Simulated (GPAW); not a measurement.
# Screening of a field by 2H-TaOSe monolayer, part 2 of 2

Aim: the dipole that a field along the normal induces in 2H-TaOSe monolayer.

GPAW 26.7.0; GPAW, PAW setups; layer in a repeated cell with vacuum, relaxation of atoms and in-plane cell (the session's first sound run).

So far. Step 5 (Field on): The dipole is now -0.0430 e Å, against -0.021 in the run without a field. Step 8 (In a field): The dipole is now 0.00117 e Å, against -0.021 in the run without a field.

### Step 9. In a field

Level of this step: GPAW, PAW setups; slab in vacuum (GPAW).

File run.py:

```python
import json
import numpy as np
from ase import Atoms
from gpaw import GPAW, PW
from gpaw.external import ConstantElectricField

slab = Atoms(
    ['Se', 'Ta', 'O'],
    positions=[
        [0.00000, 1.84736, 8.00000],
        [-0.00000, -0.00000, 9.81421],
        [0.00000, 1.84736, 10.84518]],
    cell=[[3.19973, 0.0, 0.0], [-1.59987, 2.77105, 0.0], [0.0, 0.0, 18.8452]],
    pbc=[True, True, False])

slab.calc = GPAW(mode=PW(500), xc='PBE', kpts={'size': (12, 12, 1), 'gamma': True},
                 occupations={'name': 'fermi-dirac', 'width': 0.05}, nbands='160%',
                 convergence={'density': 1e-05}, maxiter=200,
                 poissonsolver={'dipolelayer': 'xy'},
                 external=ConstantElectricField(0.2, [0, 0, 1]),
                 symmetry={'tolerance': 1e-3}, txt='slab.txt')
result = {}
energy = slab.get_potential_energy()
fermi = slab.calc.get_fermi_level()
v = slab.calc.get_electrostatic_potential().mean((0, 1)) - fermi
n = slab.calc.get_pseudo_density().mean((0, 1))
L = slab.cell[2, 2]
z = np.arange(len(v)) * L / len(v)
low, high = slab.positions[:, 2].min(), slab.positions[:, 2].max()
below, above = np.interp([low - 5.8, high + 5.8], z, v)
slopes = [np.interp(x, z, np.gradient(v, z)) for x in (low - 5.8, high + 5.8)]
eps = np.array([[slab.calc.get_eigenvalues(k, s) for k in range(len(slab.calc.get_ibz_k_points()))]
                for s in range(slab.calc.get_number_of_spins())]) - fermi
top, bottom = eps[eps < 0].max(), eps[eps > 0].min()
dipole = slab.get_dipole_moment()[2]
print(f'energy {energy:.4f} eV, Fermi level {fermi:.4f} eV, dipole {dipole:.5f} e A')
print(f'potential 5.8 A off the faces, from the Fermi level: lower {below:.4f} eV, upper {above:.4f} eV')
print(f'slope of the potential there: lower {slopes[0]:.5f}, upper {slopes[1]:.5f} eV/A')
print(f'nearest levels on the mesh: {top:.4f} and {bottom:.4f} eV')
print('magnetic moment', round(slab.get_magnetic_moment(), 3))
result.update(energy=energy, fermi=fermi, dipole=dipole, below=below, above=above, slopes=slopes, edges=[top, bottom],
              z=z.tolist(), v=v.tolist(), n=n.tolist(), positions=slab.positions.tolist(),
              forces=slab.get_forces(apply_constraint=False).tolist(), moments=slab.get_magnetic_moments().tolist())
json.dump(result, open('result.json', 'w'))
```

On the command line:

```
$ OMP_NUM_THREADS=1 OPENBLAS_NUM_THREADS=1 python run.py
```

The log of the run:

```text
energy -22.4910 eV, Fermi level -1.3819 eV, dipole 0.02327 e A
potential 5.8 A off the faces, from the Fermi level: lower 5.6263 eV, upper 5.1513 eV
slope of the potential there: lower -0.00005, upper 0.00006 eV/A
nearest levels on the mesh: -0.0030 and 0.0056 eV
magnetic moment 0.0
```

Elapsed: 2.5 min, on 1 thread of Arm Neoverse V2, shared host; peak memory 0.39 GiB.

Table of electrostatic potential energy of an electron (without an applied field's), less the Fermi level, planar mean by z:

| z (Å) | electrostatic potential energy of an electron (without an applied field's), less the Fermi level, planar mean (eV) |
| --- | --- |
| 0.0 | 5.39 |
| 0.5 | 5.63 |
| 1.0 | 5.63 |
| 1.5 | 5.63 |
| 2.0 | 5.63 |
| 2.5 | 5.63 |
| 3.0 | 5.63 |
| 3.5 | 5.63 |
| 4.0 | 5.63 |
| 4.5 | 5.62 |
| 5.0 | 5.62 |
| 5.5 | 5.59 |
| 6.0 | 5.48 |
| 6.5 | 4.98 |
| 7.0 | 2.71 |
| 7.5 | -6.45 |
| 8.0 | -21.5 |
| 8.5 | -8.36 |
| 9.0 | -5.60 |
| 9.5 | -17.9 |
| 10.0 | -21.4 |
| 10.5 | -11.7 |
| 11.0 | -8.23 |
| 11.5 | 2.72 |
| 12.0 | 4.76 |
| 12.5 | 5.09 |
| 13.0 | 5.14 |
| 13.5 | 5.15 |
| 14.0 | 5.15 |
| 14.5 | 5.15 |
| 15.0 | 5.15 |
| 15.5 | 5.15 |
| 16.0 | 5.15 |
| 16.5 | 5.15 |
| 17.0 | 5.15 |
| 17.5 | 5.15 |
| 18.0 | 5.15 |
| 18.5 | 5.18 |

The dipole is now 0.0233 e Å, against -0.021 in the run without a field.

### Step 10. Field on

Edit run.py of step 9 so:

```diff
@@ -19,3 +19,3 @@
                  poissonsolver={'dipolelayer': 'xy'},
-                 external=ConstantElectricField(0.2, [0, 0, 1]),
+                 external=ConstantElectricField(0.3, [0, 0, 1]),
                  symmetry={'tolerance': 1e-3}, txt='slab.txt')
```

The log of the run:

```text
energy -22.4944 eV, Fermi level -1.4029 eV, dipole 0.04541 e A
potential 5.8 A off the faces, from the Fermi level: lower 5.8812 eV, upper 4.9545 eV
slope of the potential there: lower -0.00005, upper 0.00006 eV/A
nearest levels on the mesh: -0.0056 and 0.0040 eV
magnetic moment 0.0
```

The job ended after 2.7 min (1 thread; peak memory 0.39 GiB).

Electrostatic potential energy of an electron (without an applied field's), less the Fermi level, planar mean against z:

| z (Å) | electrostatic potential energy of an electron (without an applied field's), less the Fermi level, planar mean (eV) |
| --- | --- |
| 0 | 5.42 |
| 1 | 5.88 |
| 2 | 5.88 |
| 3 | 5.88 |
| 4 | 5.88 |
| 5 | 5.87 |
| 6 | 5.73 |
| 7 | 2.92 |
| 8 | -21.4 |
| 9 | -5.57 |
| 10 | -21.4 |
| 11 | -8.37 |
| 12 | 4.58 |
| 13 | 4.94 |
| 14 | 4.95 |
| 15 | 4.95 |
| 16 | 4.95 |
| 17 | 4.95 |
| 18 | 4.95 |

The dipole is now 0.0454 e Å, against -0.021 in the run without a field.

### Step 11. The series

The members are put on one axis.

This step: induced dipole against applied field (GPAW 26.7.0).

Table of dipole along the normal by field:

| field (V/Å) | dipole along the normal (e·Å) |
| --- | --- |
| -0.200 | -0.0650 |
| -0.100 | -0.0430 |
| -0.050 | -0.0319 |
| 0.000 | -0.0209 |
| 0.050 | -0.00987 |
| 0.100 | 0.00117 |
| 0.200 | 0.0233 |
| 0.300 | 0.0454 |

### Step 12. Outcome

* work function, upper and lower face: 5.547 and 5.120 eV
* dipole along the normal: -0.0209 e Å
* induced dipole per field: 0.221 e Å per V/Å
* out-of-plane polarisability per area, α/(ε0 A): 4.51 Å

In words: The field induces 0.221 e Å per V/Å, a polarisable thickness α/(ε0 A) of 4.51 Å beside 2.85 Å between the outermost nuclei. A perfect conductor would give the distance between its two image planes; a dielectric of thickness t gives t(1 - 1/ε). The two faces differ by 0.43 eV, the step that the slab's dipole makes (e p/(ε0 A) gives 0.43 eV), so the dipole layer is needed. The induced dipole is linear in the field over this range. The relaxation of atoms and cell ran in a fully periodic cell without the dipole layer, so the atoms of this polar layer felt a small spurious field. The cell holds an odd number of electrons, so without spin polarisation it must come out metallic and without a moment, whatever its true state. The layer's cell and atoms come from the relaxation; spin-orbit coupling and temperature are left out.

[Logs are printed without paths, hosts, clocks, repeated set-up lines and the standing remarks that a program may print on its own settings, such as how far it seeks lower states.]

[Hosts, paths, dates, database ids (printed as entryN), source tags and the programs' standing remarks are cut or masked in the printed files.]
